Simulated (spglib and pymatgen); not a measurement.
Tm₂Co₁₂P₇: hexagonal, a = 8.9026 Å, b = 8.9026 Å, c = 3.5591 Å, α = 90.00°, β = 90.00°, γ = 120.00°.

Compute d for (2 3 -2) and (-1 1 0) and their interplanar angle.

d(2 3 -2) = 1.255 Å, d(-1 1 0) = 7.710 Å, angle between normals 85.3°; both lie in the zone [225].

Give the spacings of the planes (102) and (3 0 -1) and the angle between them.

d(102) = 1.734 Å, d(3 0 -1) = 2.084 Å, angle between normals 112.8°; both lie in the zone [010].

Compute d for (310) and (322) and their interplanar angle.

d(310) = 2.138 Å, d(322) = 1.255 Å, angle between normals 45.6°; both lie in the zone [2 -6 3].

Structure: Materials Project mp-979046, relaxed with DFT. (spglib and pymatgen; tolerance 0.01 Å.)
